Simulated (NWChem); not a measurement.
# CH₆F₂Si₂; SMILES [SiH2](F)[C@@H]([SiH3])F

```xyz
11

F     -0.8619     1.7100    -0.7457
Si     0.1954     1.3693     0.4443
C      0.6316    -0.4655     0.3832
F      1.6142    -0.6900    -0.5847
Si    -0.8329    -1.6343     0.0207
H     -0.4740     1.6665     1.7414
H      1.4132     2.1961     0.2362
H      1.0486    -0.7359     1.3745
H     -0.3673    -3.0472     0.1303
H     -1.9010    -1.3739     1.0333
H     -1.3545    -1.3815    -1.3506
```
Atoms are numbered in this order, from 1.

All runs: NWChem. Structure relaxed at the PBE0/def2-SVP level. Total energies compare along this basis series because the functional is fixed.

| level | basis functions | energy (Ha) | highest occupied level (eV) | orbital gap (eV) | dipole (D) |
|---|---|---|---|---|---|
| Hartree-Fock/pcseg-1 | 108 | -818.0241 | -11.96 | ___ | ___ |
| Hartree-Fock/aug-pcseg-1 | 177 | -818.0453 | -11.89 | 12.63 | 2.32 |
| Hartree-Fock/pcseg-2 | 242 | -818.2606 | -11.88 | 14.49 | 2.40 |
| Hartree-Fock/STO-3G | 39 | -808.1946 | -8.63 | 20.70 | 1.52 |
| Hartree-Fock/def2-SVP | 108 | -817.7648 | -11.93 | 15.75 | 2.44 |

Complete the blanks.


- Hartree-Fock/pcseg-1, orbital gap (eV): 15.08
- Hartree-Fock/pcseg-1, dipole (D): 2.70
